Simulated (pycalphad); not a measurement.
Source of the numbers: pycalphad with the COST 507 light-alloy database (1999); pressure 1 atm. The data set is of 1999 and partly superseded. Amounts are mole fractions of atoms.

Task: Give the equilibrium state of Zn-0.9Al (at.%) at 450 K.

Result: 
```
T = 450.00 K, P = 101325 Pa, N = 1 mol of atoms
G = -19559 J/mol, H = 4073 J/mol, S = 52.52 J/(mol K)  (SER reference)
chemical potentials (J/mol): Zn -19612, Al -13718
phase             fraction      x(Zn)      x(Al)
HCP_ZN              0.9954     0.9954     0.0046
FCC_A1              0.0046     0.0458     0.9542
```

FCC_A1 is fcc; HCP_ZN is hcp (Zn).
